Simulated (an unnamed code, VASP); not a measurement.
# Cross-check of Ge2W2SN4O (2H-WOS under WGe2N4, AB) between VASP and the unnamed code

Aim: how closely do two programs agree when they are given the same cell, functional and k mesh? Of the first pair: The structure shown is the start of the unnamed-code relaxation below; VASP solves that cell, so the two are compared at the walk's first step.

Program: the unnamed code. Level of theory: plane waves, with VASP 6.6.1 beside it; LDA. Results are calculated unless marked as measured.

**1. Starting point**

The cell holds 10 atoms: 1 S, 2 W, 1 O, 4 N and 2 Ge. Its edges and angles: a = 3.036 Å, b = 3.036 Å, c = 57.837 Å, α = 90.0°, β = 90.0°, γ = 120.0°. Vacuum lies along c.

Coordinates:

```cif
data_structure
_symmetry_space_group_name_H-M 'P 1'
_symmetry_Int_Tables_number 1
_cell_length_a 3.0365
_cell_length_b 3.0365
_cell_length_c 57.8367
_cell_angle_alpha 90.000
_cell_angle_beta 90.000
_cell_angle_gamma 120.000
_cell_volume 461.82
loop_
_atom_site_label
_atom_site_type_symbol
_atom_site_fract_x
_atom_site_fract_y
_atom_site_fract_z
_atom_site_occupancy
S1 S 0.33333 0.66667 0.38384 1
W2 W 0.00000 0.00000 0.41517 1
W3 W 0.33333 0.66667 0.55249 1
O4 O 0.33333 0.66667 0.43609 1
N5 N 0.33333 0.66667 0.48883 1
N6 N 0.66667 0.33333 0.53080 1
N7 N 0.66667 0.33333 0.57418 1
N8 N 0.33333 0.66667 0.61616 1
Ge9 Ge 0.66667 0.33333 0.49899 1
Ge10 Ge 0.66667 0.33333 0.60600 1
```

**2. The unnamed code: relaxation, LDA**

The unnamed code runs on its default PAW (the set named soft_2) files.

The two programs are compared at the cell with which this relaxation starts, whose forces are those of its first step.

input.yaml reads:

```yaml
crystal:
  lattice:
    - [3.036478, 0.0, 0.0]
    - [-1.518239, 2.629667086, 0.0]
    - [0.0, 0.0, 57.8367324425]
  atoms:
    - { symbol: S, position: [0.3333333333, 0.6666666667, 0.3838391116] }
    - { symbol: W, position: [0.0, 0.0, 0.4151715125] }
    - { symbol: O, position: [0.3333333333, 0.6666666667, 0.4360931677] }
    - { symbol: "N", position: [0.3333333333, 0.6666666667, 0.4888278204] }
    - { symbol: Ge, position: [0.6666666667, 0.3333333333, 0.4989902915] }
    - { symbol: "N", position: [0.6666666667, 0.3333333333, 0.5308039837] }
    - { symbol: W, position: [0.3333333333, 0.6666666667, 0.5524943544] }
    - { symbol: "N", position: [0.6666666667, 0.3333333333, 0.574184725] }
    - { symbol: Ge, position: [0.6666666667, 0.3333333333, 0.6059984172] }
    - { symbol: "N", position: [0.3333333333, 0.6666666667, 0.6161608884] }
  periodic: [true, true, false]
kpoints:
  mp_grid: { grid: [12, 12, 1] }
hamiltonian:
  xc: lda
scf:
  occupations: { method: fermi_dirac, width: 0.05 }
  convergence: { dr2_threshold: 1.0e-09 }
relax:
  f_tol: 0.004
  max_steps: 90
  cell: {}
output:
  write_potential: true
  write_density: true
  volumetric_format: npy
```

Run with:

```bash
$ dft run input.yaml --threads 4 --pin off --max-ram 6144MiB --backend cpu --events-out ev --progress --plain --runs-dir out
```

Numbers of over 12 decimals in the logs are rounded to 6 here.

Output:

```text
Warning: relax.cell: scf.convergence.dr2_threshold = 1e-9 eV is looser than the 1.82056368578e-10 eV advised for a relaxation that steers and ends on the stress (1e-10 eV for each atom of the cell: 10, times the square of relax.cell.stress_2d_tol = 0.05 N/m over 23.4 Å (the atoms' height at the walk's start and 5 Å past either face), 2.133e-2 GPa, over a crystal's default 0.05). What an SCF threshold leaves in a stress goes as its square root, and in the free energy as the threshold itself, and one threshold admits the most on a small cell: [figures from the program's tests cut] Set scf.convergence.dr2_threshold to 1.82056368578e-10 eV or tighter. [rest of the remark cut]
Engine: dft, aarch64-unknown-linux-gnu
Pseudopotentials: kind: paw
Pseudopotential: S, paw, valence charge 6, recommended cutoff 420 eV (normal), S.paw
Pseudopotential: W, paw, valence charge 14, recommended cutoff 420 eV (normal), W.paw
Pseudopotential: O, paw, valence charge 6, recommended cutoff 420 eV (normal), O.paw
Pseudopotential: N, paw, valence charge 5, recommended cutoff 420 eV (normal), N.paw
Pseudopotential: Ge, paw, valence charge 14, recommended cutoff 420 eV (normal), Ge.paw
Functional definition: SPW92
  exchange = slater_x
  correlation = pw_c
Crystal: 10 atoms, lattice volume = 461.822 Å³
Basis set: ecut = 420 eV, 8965 PW (Γ)
Bands: 54, of which v1, the nominal top of the filled ones, is band 44 counted from 1 (43 counted from 0)
Symmetry: 6 space group operations
Space group: P3m1 (ITA 156), of the structure as read, at distance tolerance 7.7e-5 Å
k-points: 19 of 144 (time reversal used)
Non-local potential: S, projectors of the file, l = 0: 2, l = 1: 2, l = 2: 2
Non-local potential: W, projectors of the file, l = 0: 3, l = 1: 2, l = 2: 2, l = 3: 1
Non-local potential: O, projectors of the file, l = 0: 2, l = 1: 2, l = 2: 1
Non-local potential: N, projectors of the file, l = 0: 2, l = 1: 2, l = 2: 1
Non-local potential: Ge, projectors of the file, l = 0: 2, l = 1: 2, l = 2: 3, l = 3: 1
PAW form: soft (Blöchl's): semilocal exchange-correlation on the pseudo side does not see the compensation charge
PAW frozen core: S, regenerated for the run's functional, and the local potential with it (the file was generated under x = pbe(κ = 0.804, μ = 0.219515), c = pbe(β = 0.066725))
PAW frozen core: W, regenerated for the run's functional, and the local potential with it (the file was generated under x = pbe(κ = 0.804, μ = 0.219515), c = pbe(β = 0.066725))
PAW frozen core: O, regenerated for the run's functional, and the local potential with it (the file was generated under x = pbe(κ = 0.804, μ = 0.219515), c = pbe(β = 0.066725))
PAW frozen core: N, regenerated for the run's functional, and the local potential with it (the file was generated under x = pbe(κ = 0.804, μ = 0.219515), c = pbe(β = 0.066725))
PAW frozen core: Ge, regenerated for the run's functional, and the local potential with it (the file was generated under x = pbe(κ = 0.804, μ = 0.219515), c = pbe(β = 0.066725))
PAW one-centre angular grid: S, 110 points (default); XC on 64 Gauss nodes
PAW one-centre angular grid: W, 590 points (default); XC on 64 Gauss nodes
PAW one-centre angular grid: O, 110 points (default); XC on 64 Gauss nodes
PAW one-centre angular grid: N, 110 points (default); XC on 64 Gauss nodes
PAW one-centre angular grid: Ge, 590 points (default); XC on 64 Gauss nodes
Initial density: superposition of atomic densities (neutral atoms: chi_scale 0, normalization atom), corrected by the library's trained network
Initial wavefunctions: pseudopotential atomic-orbital guess
Functional: x = slater, c = lda
SCF iter   1: F=—  HF=-31614.753796 eV  |F-HF|=—  |Δ(HF+E_count)|=         —  Δρ=7.82e-3  dr2=5.38e-1  ethr=1.77e-3  ⟨swp⟩=13.4  Hψ=6659  notcnv=0  defer=3
preconditioner: auto → Resta (q_TF=auto, 2.070 Å⁻¹)  ε∞=1.9  [insulator: Δε(μ)=0.893 eV  Ē_g=15.454 eV  σ=0.050 eV  W_gap=1.00  n_scr=38 (ndim 8)  ℏωp=14.7 eV  f_vac=0.712  D(μ)=0.00/eV (n_scr^D=0)  ε∞_Penn≈1.9  vacuum switching on, ρ_ref=1.7e-2 e/Å³]
SCF iter   2: F=—  HF=-31614.750528 eV  |F-HF|=—  |Δ(HF+E_count)|=   3.27e-3  Δρ=6.84e-3  dr2=8.86e-1  ethr=6.12e-4  ⟨swp⟩=4.2  Hψ=2451  notcnv=0  defer=49
[...]
SCF iter   3: F=—  HF=-31615.549463 eV  |F-HF|=—  |Δ(HF+E_count)|=   2.51e-9  Δρ=1.27e-6  dr2=9.56e-9  ethr=1.55e-11  ⟨swp⟩=3.2  Hψ=1946  notcnv=0
SCF iter   4: F=—  HF=-31615.549463 eV  |F-HF|=—  |Δ(HF+E_count)|=   1.87e-9  Δρ=6.76e-7  dr2=2.29e-9  ethr=1.09e-11  ⟨swp⟩=3.0  Hψ=1771  notcnv=0
SCF iter   5: F=-31615.549463 eV  HF=-31615.549463 eV  |F-HF|=1.40e-9  |Δ(HF+E_count)|=  7.89e-10  Δρ=3.86e-7  dr2=4.52e-10  ethr=1.14e-12  ⟨swp⟩=18.0  Hψ=10581  notcnv=0
SCF 9 converged in 5 iterations: F = -31615.549463 eV  dr2 = 4.52e-10
relax step   9: F+E_penalty+E_count = -31615.54946272 eV  Δ(F+E_penalty+E_count) = +3.511e-4 eV  max|allowed force component| = 2.456e-3 eV/Å  Δτ_max = 0.0000 Å  P = +0.013 N/m  Ω = 439.740 Å³  fix = [c, alpha, beta]  reactions: c +0.000 N/m  stress off target by 1.29e-2 N/m on what of the cell is left free  SCF on the basis re-selected at this cell (its energy is not comparable with the rows above)  (5 SCF iters)
basis re-selected at this cell: Δ(F+E_penalty+E_count) = +3.511e-4 eV, ΔP = -0.005 N/m vs the last step (what re-selecting the basis moved, of the pressure what is left beyond the Pulay correction that the steps carried, after the strain that the cell walked since its last selection, with what the two solves' SCF thresholds leave and, on support functions, any second-order correction that the steps lacked; it is no m [...]
WARN: The output density's exchange-correlation potential varies sharply where the density is thin. Do not read a vacuum level from v_tot or v_xc, or from such a field of the output density. On a cell that repeats whose density bears no net charge and no dipole along the vacuum's axis use v_es (v_loc + v_h of the components); under efield.dipole_correction with no amplitude use v_es + v_field, which holds any externa [...]
SCF converged after 5 iterations
Free energy (F): -31615.549463 eV
Harris-Foulkes:  -31615.549463 eV  (|F-HF|=1.40e-9)
Internal energy: -31615.549414 eV  (E = F + TS)
E sigma→0 (E₀):  -31615.549438 eV
Entropy (-TS):   -0.000049 eV (-0.005 meV/atom)
Fermi energy:    -4.526352 eV
--- Per-component energies (eV) ---
  E_band       = -2120.257957
  E_kinetic    = 1939.751071
  E_local      = -879399.085983  (includes V_loc(G=0)·N_el)
  E_nonlocal   = 1132.839400
  E_hartree    = 438167.186530
  E_xc         = -1089.274706
  E_vxc        = -1096.182873  (∫ρ·V_xc dr)
  E_paw        = -21699.116129  (= ΣΔE_a)
  E_vpaw       = -1031.948188  (= ΣTr[D̂ρ^β])
  E_aug_tail   = 0.003260  (compensation charges beyond the density's cutoff)
  E_ewald      = 429327.193891
  E_core_change = 4.953253  (= ΣΔE_core)
  E_smearing   = -0.000049  (= −TS)
  E_closure    = -0.000000  (closes the sum)
  Σ components = -31615.549463   (vs F -31615.549463, Δ=0.00e0)
--- Forces (eV/Å), atoms counted from 1 ---
  atom   1  S      0.00000000     0.00000000    -0.00100610
  atom   2  W      0.00000000     0.00000000     0.00000118
  atom   3  O     -0.00000000    -0.00000000     0.00139730
  atom   4  N      0.00000000    -0.00000000     0.00041663
  atom   5  Ge    -0.00000000     0.00000000    -0.00046818
  atom   6  N      0.00000000    -0.00000000    -0.00233973
  atom   7  W      0.00000000    -0.00000000     0.00007067
  atom   8  N      0.00000000    -0.00000000     0.00255544
  atom   9  Ge    -0.00000000     0.00000000     0.00029209
  atom  10  N      0.00000000    -0.00000000     0.00007168
  max |Σ_I F_I| component: 9.91e-4 eV/Å
--- 2D stress c σ (N/m, compression-positive) ---
        0.012897      -0.000000       0.000000
       -0.000000       0.012897       0.000000
        0.000000       0.000000       0.000000
  P = ½ c Tr σ = 0.0129 N/m
--- Band table (eV; the first three rows and the last of 19) ---
  k-point 0: bands = [... 40 lower, -7.6628, -7.0950, -5.7880, -4.9311, -3.3662, -3.3662, -2.7956, -2.7956, ... 6 higher]
  k-point 1: bands = [... 40 lower, -7.7968, -6.9364, -5.9140, -4.8923, -3.4867, -3.3437, -3.0207, -2.6590, ... 6 higher]
  k-point 2: bands = [... 40 lower, -8.1397, -6.9708, -6.3897, -5.2567, -3.7090, -3.3817, -3.1152, -2.6543, ... 6 higher]
  k-point 18: bands = [... 40 lower, -7.4733, -6.9061, -6.8362, -5.4595, -4.2145, -3.2487, -2.6524, -1.5781, ... 6 higher]
  the weakly bound empty levels are not read free of the cell's end (no_gap_told)
--- Relaxed structure (7 steps of the walk, 7 accepted, 2 SCFs on fresh bases) ---
  F+E_penalty+E_count = -31615.54946272 eV   max|allowed force component| = 2.456e-3 eV/Å   (the final SCF, on the basis selected at the relaxed cell)
  cell:  # Å, volume = 439.7400 Å³
    - [2.962994, 0, 0]
    - [-1.481497, 2.566028, 0]
    - [0, 0, 57.8367324425]
  atoms:
    - { symbol: S, position: [0.333333, 0.666667, 0.385865] }
    - { symbol: W, position: [-2.4530771628948192e-17, -3.6199292815160815e-17, 0.413891] }
    - { symbol: O, position: [0.333333, 0.666667, 0.433628] }
    - { symbol: N, position: [0.333333, 0.666667, 0.489163] }
    - { symbol: Ge, position: [0.666667, 0.333333, 0.499715] }
    - { symbol: N, position: [0.666667, 0.333333, 0.531807] }
    - { symbol: W, position: [0.333333, 0.666667, 0.552740] }
    - { symbol: N, position: [0.666667, 0.333333, 0.573674] }
    - { symbol: Ge, position: [0.666667, 0.333333, 0.605763] }
    - { symbol: N, position: [0.333333, 0.666667, 0.616319] }
```

The job ended after 3.2 min (4 threads of Arm Neoverse V1, shared host; peak memory 1.1 GiB).

[end of part 1 of 2]

[Lines on the potential files, build, host, timing and source positions are cut from VASP's logs without a mark.]

[Logs are printed without paths, hosts, clocks, repeated set-up lines and the standing remarks that a program may print on its own settings, such as how far it seeks lower states.]

[Hosts, paths, dates, database ids (printed as entryN), source tags and the programs' standing remarks are cut or masked in the printed files.]

[VASP runs that did not converge can be left out without a line of their own.]
